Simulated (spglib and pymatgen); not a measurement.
# Mn$_{3}$Ge: a form to analyse

```cif
data_Ge2Mn6
_chemical_formula_sum 'Mn6 Ge2'
_space_group_name_H-M_alt 'P63/mmc'
_space_group_IT_number 194
_space_group_name_Hall '-P 6c 2c'
_cell_length_a 5.17779
_cell_length_b 5.17779
_cell_length_c 4.17843
_cell_angle_alpha 90.000
_cell_angle_beta 90.000
_cell_angle_gamma 120.000
loop_
_atom_site_label
_atom_site_type_symbol
_atom_site_symmetry_multiplicity
_atom_site_Wyckoff_symbol
_atom_site_fract_x
_atom_site_fract_y
_atom_site_fract_z
_atom_site_occupancy
Mn1 Mn 6 h 0.32268 0.16134 0.25000 1
Ge1 Ge 2 c 0.33333 0.66667 0.25000 1
```

Q: Compute the powder pattern for neutron radiation (λ = 1.5401 Å).

A: Simulated powder pattern, neutron, λ = 1.5401 Å (kinematic, ideal powder, no thermal factors, coherent scattering alone; the 30 strongest lines at most, above 1 %, up to 2θ = 90°):

```json
[
 {"2θ (°)": "19.78", "d (Å)": "4.484", "I/Imax (%)": "43", "hkl": "(1 0 -1 0)"},
 {"2θ (°)": "29.18", "d (Å)": "3.057", "I/Imax (%)": "100", "hkl": "(1 0 -1 1)"},
 {"2θ (°)": "34.61", "d (Å)": "2.589", "I/Imax (%)": "51", "hkl": "(1 1 -2 0)"},
 {"2θ (°)": "45.88", "d (Å)": "1.976", "I/Imax (%)": "2.8", "hkl": "(2 0 -2 1)"},
 {"2θ (°)": "47.99", "d (Å)": "1.894", "I/Imax (%)": "16", "hkl": "(1 0 -1 2)"},
 {"2θ (°)": "54.05", "d (Å)": "1.695", "I/Imax (%)": "8.5", "hkl": "(2 1 -3 0)"},
 {"2θ (°)": "56.54", "d (Å)": "1.626", "I/Imax (%)": "43", "hkl": "(1 1 -2 2)"},
 {"2θ (°)": "58.72", "d (Å)": "1.571", "I/Imax (%)": "67", "hkl": "(2 1 -3 1)"},
 {"2θ (°)": "62.02", "d (Å)": "1.495", "I/Imax (%)": "19", "hkl": "(3 0 -3 0)"},
 {"2θ (°)": "70.75", "d (Å)": "1.330", "I/Imax (%)": "22", "hkl": "(1 0 -1 3)"},
 {"2θ (°)": "71.61", "d (Å)": "1.316", "I/Imax (%)": "11", "hkl": "(2 1 -3 2)"},
 {"2θ (°)": "76.51", "d (Å)": "1.244", "I/Imax (%)": "8.0", "hkl": "(3 1 -4 0)"},
 {"2θ (°)": "78.61", "d (Å)": "1.216", "I/Imax (%)": "28", "hkl": "(3 0 -3 2)"},
 {"2θ (°)": "80.48", "d (Å)": "1.192", "I/Imax (%)": "38", "hkl": "(3 1 -4 1)"},
 {"2θ (°)": "81.21", "d (Å)": "1.183", "I/Imax (%)": "1.2", "hkl": "(2 0 -2 3)"},
 {"2θ (°)": "88.82", "d (Å)": "1.100", "I/Imax (%)": "1.4", "hkl": "(2 2 -4 2)"}
]
```

The structure is the DFT-relaxed one (GGA, GGA+U or r2SCAN) of Materials Project entry mp-1078873. (spglib and pymatgen; tolerance 0.01 Å.)
